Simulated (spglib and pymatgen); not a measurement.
```yaml
crystal:
  lattice:
    - [3.83109, 0.00000, 0.00000]
    - [-1.91554, 3.31782, 0.00000]
    - [0.00000, 0.00000, 7.08640]
  atoms:
    - { symbol: Tm, position: [0.33333, 0.66667, 0.30689] }
    - { symbol: Tm, position: [0.66667, 0.33333, 0.69311] }
    - { symbol: Te, position: [0.00000, 0.00000, 0.00000] }
    - { symbol: O, position: [0.33333, 0.66667, 0.61870] }
    - { symbol: O, position: [0.66667, 0.33333, 0.38130] }
```

**Question.** Give the reciprocal lattice vectors (with 2π) and the volume of the Brillouin zone.

**Answer.** rows in 1/Å:
```
1.6401  0.9469  0.0000
0.0000  1.8938  0.0000
0.0000  0.0000  0.8867
```

Zone volume 2.754 Å⁻³.

**Question.** How many irreducible k-points remain of a Γ-centred 10×10×5 mesh, with time reversal?

**Answer.** 58 of 500.

**Question.** Give a standard band path and its points in this reciprocal basis.

**Answer.** Several could match; the one computed here: the path of Hinuma et al. (seekpath, lattice type hP2): Γ–M, M–K, K–Γ, Γ–A, A–L, L–H, H–A, L–M, H–K.

| point | k1 | k2 | k3 |
|---|---|---|---|
| Γ | 0.0000 | 0.0000 | 0.0000 |
| M | 0.5000 | 0.0000 | 0.0000 |
| K | 0.3333 | 0.3333 | 0.0000 |
| A | 0.0000 | 0.0000 | 0.5000 |
| L | 0.5000 | 0.0000 | 0.5000 |
| H | 0.3333 | 0.3333 | 0.5000 |

Structure: Materials Project mp-754827, relaxed with DFT. Worked out with spglib and pymatgen to 0.01 Å.
